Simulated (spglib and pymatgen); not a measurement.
An unreduced description of a crystal follows.

```xyz
5
Lattice="9.1097 -10.2652 4.5866 -9.9869 11.0058 -1.1870 16.1097 -22.6577 7.1987" Properties=species:S:1:pos:R:3 pbc="T T T"
Bi     8.2727   -13.4715     5.9985
Pb    11.0362   -15.5330     5.2669
Pb     3.8283    -6.6127     3.3576
Pb    -0.6133     0.2417     0.7184
Pb    -3.3923     2.3272     1.4407
```

Find the space group, the conventional cell and the occupied Wyckoff positions.

Trigonal, point group -3m, Pearson symbol hR5; the primitive cell holds 5 atoms. Sites, in one of the equivalent choices of origin:

Space group R-3m, hexagonal axes (No. 166); a = b = 3.5883 Å, c = 42.9646 Å, α = β = 90.00°, γ = 120.00°

```tsv
atom	site	symmetry	x	y	z
Bi	3a	-3m	0.0000	0.0000	0.0000
Pb	6c	3m	0.0000	0.0000	0.3997
Pb	6c	3m	0.0000	0.0000	0.1999
```

The structure is the DFT-relaxed one (GGA, GGA+U or r2SCAN) of Materials Project entry mp-1227459. (spglib and pymatgen; tolerance 0.01 Å.)
